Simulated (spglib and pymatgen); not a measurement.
```cif
data_Ba4N12W4
_chemical_formula_sum 'Ba4 W4 N12'
_space_group_name_H-M_alt 'C2/m'
_space_group_IT_number 12
_space_group_name_Hall '-C 2y'
_cell_length_a 13.91411
_cell_length_b 3.93444
_cell_length_c 6.57394
_cell_angle_alpha 90.000
_cell_angle_beta 105.163
_cell_angle_gamma 90.000
loop_
_space_group_symop_operation_xyz
  'x, y, z'
  '-x, -y, -z'
  '-x, y, -z'
  'x, -y, z'
  'x+1/2, y+1/2, z'
  '-x+1/2, -y+1/2, -z'
  '-x+1/2, y+1/2, -z'
  'x+1/2, -y+1/2, z'
loop_
_atom_site_label
_atom_site_type_symbol
_atom_site_symmetry_multiplicity
_atom_site_Wyckoff_symbol
_atom_site_fract_x
_atom_site_fract_y
_atom_site_fract_z
_atom_site_occupancy
Ba1 Ba 4 i 0.10589 0.50000 0.31443 1
W1 W 4 i 0.33953 0.50000 0.12064 1
N1 N 4 i 0.14583 0.00000 0.59805 1
N2 N 4 i 0.03347 0.00000 0.94476 1
N3 N 4 i 0.30943 0.00000 0.02302 1
```

### Question
Decompose the zone-centre vibrations into irreducible representations and say which are IR or Raman active.

### Answer
Point group 2/m, 10 atoms in the primitive cell, 30 modes. Γ = 10Ag + 5Bg + 5Au + 10Bu. Acoustic: Au + 2Bu. IR active: 4Au + 8Bu. Raman active: 10Ag + 5Bg. Silent: none. (Labels as in phonopy's character tables, standard setting.)

Structure: Materials Project mp-989636, relaxed with DFT. (spglib and pymatgen; tolerance 0.01 Å.)
